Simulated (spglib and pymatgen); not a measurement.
## MnS$_{2}$: a form to analyse

```cif
data_Mn2S4
_chemical_formula_sum 'Mn2 S4'
_space_group_name_H-M_alt 'Pnnm'
_space_group_IT_number 58
_space_group_name_Hall '-P 2 2n'
_cell_length_a 4.68157
_cell_length_b 5.55288
_cell_length_c 3.25803
_cell_angle_alpha 90.000
_cell_angle_beta 90.000
_cell_angle_gamma 90.000
loop_
_atom_site_label
_atom_site_type_symbol
_atom_site_symmetry_multiplicity
_atom_site_Wyckoff_symbol
_atom_site_fract_x
_atom_site_fract_y
_atom_site_fract_z
_atom_site_occupancy
Mn1 Mn 2 a 0.00000 0.00000 0.00000 1
S1 S 4 g 0.19814 0.36838 0.00000 1
```

Problem. List the strongest reflections for neutron radiation (λ = 1.5401 Å).

Solution. Simulated powder pattern, neutron, λ = 1.5401 Å (kinematic, ideal powder, no thermal factors, coherent scattering alone; the 30 strongest lines at most, above 1 %, up to 2θ = 90°):

| 2θ (°) | d (Å) | I/Imax (%) | hkl |
|---|---|---|---|
| 24.85 | 3.579 | 68 | (110) |
| 31.81 | 2.810 | 100 | (011) |
| 32.20 | 2.776 | 15 | (020) |
| 33.47 | 2.674 | 5.8 | (101) |
| 37.28 | 2.409 | 41 | (111) |
| 37.62 | 2.388 | 37 | (120) |
| 38.41 | 2.341 | 42 | (200) |
| 41.83 | 2.157 | 6.8 | (210) |
| 47.13 | 1.926 | 26 | (121) |
| 50.97 | 1.790 | 8.4 | (220) |
| 53.15 | 1.721 | 3.7 | (130) |
| 58.80 | 1.569 | 14 | (221) |
| 60.79 | 1.522 | 12 | (131) |
| 62.58 | 1.483 | 27 | (112) |
| 66.34 | 1.407 | 36 | (301) |
| 66.47 | 1.405 | 8.8 | (022) |
| 67.38 | 1.388 | 21 | (040) |
| 68.73 | 1.364 | 5.2 | (311) |
| 68.95 | 1.360 | 4.8 | (320) |
| 69.81 | 1.346 | 27 | (122) |
| 70.33 | 1.337 | 32 | (202) |
| 70.99 | 1.326 | 49 | (231) |
| 72.65 | 1.300 | 5.7 | (212) |
| 75.67 | 1.255 | 9.4 | (321) |
| 77.36 | 1.232 | 25 | (141) |
| 79.47 | 1.205 | 9.0 | (222) |
| 80.40 | 1.193 | 22 | (330) |
| 81.21 | 1.183 | 4.1 | (132) |
| 84.50 | 1.145 | 6.1 | (410) |
| 86.84 | 1.120 | 2.8 | (331) |

Structure: Materials Project mp-1018804, relaxed with DFT. Analysis: spglib and pymatgen, 0.01 Å.
